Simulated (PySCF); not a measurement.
Gas-phase reaction: 3 Cl2 + 2 NH3 = 6 HCl + N2

Method: PySCF energies (xtb for GFN2) plus ideal-gas RRHO corrections (1 bar). 'Table' is the NASA 1993 thermochemical table (part measured, part estimated). † marks an energy on the PBE0/def2-TZVP geometry and frequencies; other levels use their own. MP2 freezes the core. 6-31G* has spherical d functions here. All species are closed-shell singlets. B3LYP is the form with VWN-RPA correlation. MP2 isn't extrapolated to the basis-set limit; its ΔH°(298 K) is -616.0 kJ in def2-SVP and -519.3 kJ in def2-TZVPP. The harmonic model lacks anharmonicity and excited electronic states, which grow with temperature; levels with a mode under 35 cm⁻¹ are left out.

ΔH° and ΔS° at 298 K: table -462 kJ, 258 J/K; B3LYP/6-31G* -457 kJ, 257 J/K; BLYP/def2-TZVP† -436 kJ, 259 J/K; GFN2-xTB -42 kJ, 257 J/K; MP2/def2-SVP† -616 kJ, 259 J/K; PBE/def2-SVP -446 kJ, 256 J/K.

Question: With the heat capacities included, give log10 K at 600, 800, 1200, 1400, 2500 K for each.

Answer: 
```
T (K)  table  B3LYP/6-31G*  BLYP/def2-TZVP†  GFN2-xTB  MP2/def2-SVP†  PBE/def2-SVP
-----  -----  ------------  ---------------  --------  -------------  ------------
600     53.9          53.4             51.8      17.3           67.4          52.4
800     44.0          43.7             42.4      16.6           54.2          42.9
1200    34.1          33.9             33.1      15.8           40.9          33.3
1400    31.2          31.1             30.4      15.6           37.1          30.6
2500    23.7          23.7             23.3      15.1           27.1          23.3
```
Ten kJ in ΔG° is worth 0.87 decades in K at 600 K and 0.21 at 2500 K. Holding ΔH° and ΔS° at their 298 K values would give 23.1 (table), 23.0 (B3LYP/6-31G*), 22.7 (BLYP/def2-TZVP†) at 2500 K.
